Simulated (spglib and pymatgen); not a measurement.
# BaHClO structure problem

Space group Pnma (No. 62); a = 7.481 Å, b = 4.463 Å, c = 9.381 Å, α = β = γ = 90.00°

```json
[
 {"atom": "Ba", "site": "4c", "symmetry": ".m.", "x": "0.1909", "y": "0.2500", "z": "0.1122"},
 {"atom": "H", "site": "4c", "symmetry": ".m.", "x": "0.2190", "y": "0.2500", "z": "0.4313"},
 {"atom": "Cl", "site": "4c", "symmetry": ".m.", "x": "0.0200", "y": "0.7500", "z": "0.3358"},
 {"atom": "O", "site": "4c", "symmetry": ".m.", "x": "0.3478", "y": "0.2500", "z": "0.4476"}
]
```

### Question
List the spots of the zero-order Laue zone for the beam along [111].

### Answer
one of each Friedel pair, out to 0.68 1/Å (kinematic intensities, thin crystal, no double diffraction; above 0.5 % of the strongest):

```json
[
 {"hkl": "1 0 -1", "g (1/Å)": "0.171", "d (Å)": "5.849", "I (%)": "12"},
 {"hkl": "0 1 -1", "g (1/Å)": "0.248", "d (Å)": "4.030", "I (%)": "35"},
 {"hkl": "1 1 -2", "g (1/Å)": "0.337", "d (Å)": "2.968", "I (%)": "94"},
 {"hkl": "2 0 -2", "g (1/Å)": "0.342", "d (Å)": "2.925", "I (%)": "22"},
 {"hkl": "2 -1 -1", "g (1/Å)": "0.365", "d (Å)": "2.742", "I (%)": "100"},
 {"hkl": "2 1 -3", "g (1/Å)": "0.473", "d (Å)": "2.113", "I (%)": "46"},
 {"hkl": "1 -2 1", "g (1/Å)": "0.480", "d (Å)": "2.085", "I (%)": "2.1"},
 {"hkl": "0 2 -2", "g (1/Å)": "0.496", "d (Å)": "2.015", "I (%)": "1.8"},
 {"hkl": "3 -1 -2", "g (1/Å)": "0.506", "d (Å)": "1.975", "I (%)": "29"},
 {"hkl": "3 0 -3", "g (1/Å)": "0.513", "d (Å)": "1.950", "I (%)": "40"},
 {"hkl": "2 -2 0", "g (1/Å)": "0.522", "d (Å)": "1.916", "I (%)": "12"},
 {"hkl": "1 2 -3", "g (1/Å)": "0.567", "d (Å)": "1.765", "I (%)": "5.4"},
 {"hkl": "3 -2 -1", "g (1/Å)": "0.611", "d (Å)": "1.637", "I (%)": "56"},
 {"hkl": "3 1 -4", "g (1/Å)": "0.627", "d (Å)": "1.596", "I (%)": "29"},
 {"hkl": "2 2 -4", "g (1/Å)": "0.674", "d (Å)": "1.484", "I (%)": "8.5"},
 {"hkl": "4 0 -4", "g (1/Å)": "0.684", "d (Å)": "1.462", "I (%)": "4.2"}
]
```

Structure: Materials Project mp-24565, relaxed with DFT. (spglib and pymatgen; tolerance 0.01 Å.)
